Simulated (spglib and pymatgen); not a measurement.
Space group Imma (No. 74); a = 7.187 Å, b = 7.248 Å, c = 10.151 Å, α = β = γ = 90.00°

```tsv
atom	site	symmetry	x	y	z
Y	4d	.2/m.	0.2500	0.2500	0.7500
Y	4a	2/m..	0.0000	0.0000	0.0000
Cr	4c	.2/m.	0.2500	0.2500	0.2500
Sb	4b	2/m..	0.0000	0.0000	0.5000
O	4e	mm2	0.0000	0.7500	0.1278
O	4e	mm2	0.0000	0.2500	0.1618
O	4e	mm2	0.0000	0.2500	0.5807
O	16j	1	0.2958	0.0389	0.1261
```

### Question
List all atoms of the conventional cell.

### Answer
44 atoms, in fractional coordinates:

```
atom       x       y       z
----  ------  ------  ------
Y     0.2500  0.2500  0.7500
Y     0.2500  0.7500  0.2500
Y     0.7500  0.2500  0.7500
Y     0.7500  0.7500  0.2500
Y     0.0000  0.0000  0.0000
Y     0.0000  0.5000  0.0000
Y     0.5000  0.0000  0.5000
Y     0.5000  0.5000  0.5000
Cr    0.2500  0.2500  0.2500
Cr    0.2500  0.7500  0.7500
Cr    0.7500  0.2500  0.2500
Cr    0.7500  0.7500  0.7500
Sb    0.0000  0.0000  0.5000
Sb    0.0000  0.5000  0.5000
Sb    0.5000  0.0000  0.0000
Sb    0.5000  0.5000  0.0000
O     0.0000  0.2500  0.8722
O     0.0000  0.7500  0.1278
O     0.5000  0.2500  0.6278
O     0.5000  0.7500  0.3722
O     0.0000  0.2500  0.1618
O     0.0000  0.7500  0.8382
O     0.5000  0.2500  0.3382
O     0.5000  0.7500  0.6618
O     0.0000  0.2500  0.5807
O     0.0000  0.7500  0.4193
O     0.5000  0.2500  0.9193
O     0.5000  0.7500  0.0807
O     0.2042  0.0389  0.3739
O     0.2042  0.4611  0.3739
O     0.2042  0.5389  0.6261
O     0.2042  0.9611  0.6261
O     0.2958  0.0389  0.1261
O     0.2958  0.4611  0.1261
O     0.2958  0.5389  0.8739
O     0.2958  0.9611  0.8739
O     0.7042  0.0389  0.1261
O     0.7042  0.4611  0.1261
O     0.7042  0.5389  0.8739
O     0.7042  0.9611  0.8739
O     0.7958  0.0389  0.3739
O     0.7958  0.4611  0.3739
O     0.7958  0.5389  0.6261
O     0.7958  0.9611  0.6261
```

Structure: Materials Project mp-1216201, relaxed with DFT. Worked out with spglib and pymatgen to 0.01 Å.
